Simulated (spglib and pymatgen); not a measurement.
```cif
data_Ag2Ga6Sm2
_chemical_formula_sum 'Sm2 Ga6 Ag2'
_space_group_name_H-M_alt 'I-4m2'
_space_group_IT_number 119
_space_group_name_Hall 'I -4 -2'
_cell_length_a 4.22360
_cell_length_b 4.22360
_cell_length_c 10.85298
_cell_angle_alpha 90.000
_cell_angle_beta 90.000
_cell_angle_gamma 90.000
loop_
_atom_site_label
_atom_site_type_symbol
_atom_site_symmetry_multiplicity
_atom_site_Wyckoff_symbol
_atom_site_fract_x
_atom_site_fract_y
_atom_site_fract_z
_atom_site_occupancy
Sm1 Sm 2 a 0.00000 0.00000 0.00000 1
Ga1 Ga 2 c 0.00000 0.50000 0.25000 1
Ga2 Ga 4 e 0.00000 0.00000 0.38835 1
Ag1 Ag 2 d 0.50000 0.00000 0.25000 1
```

Question: How many optical modes are there at Γ, of which symmetry, and which show in IR and Raman spectra?

Answer: Point group -42m, 5 atoms in the primitive cell, 15 modes. Γ = A1 + 4B2 + 5E. Acoustic: B2 + E. IR active: 3B2 + 4E. Raman active: A1 + 3B2 + 4E. Silent: none. (Labels as in phonopy's character tables, standard setting.)

Coordinates from mp-1218984 of the Materials Project (computed, not measured). (spglib and pymatgen; tolerance 0.01 Å.)
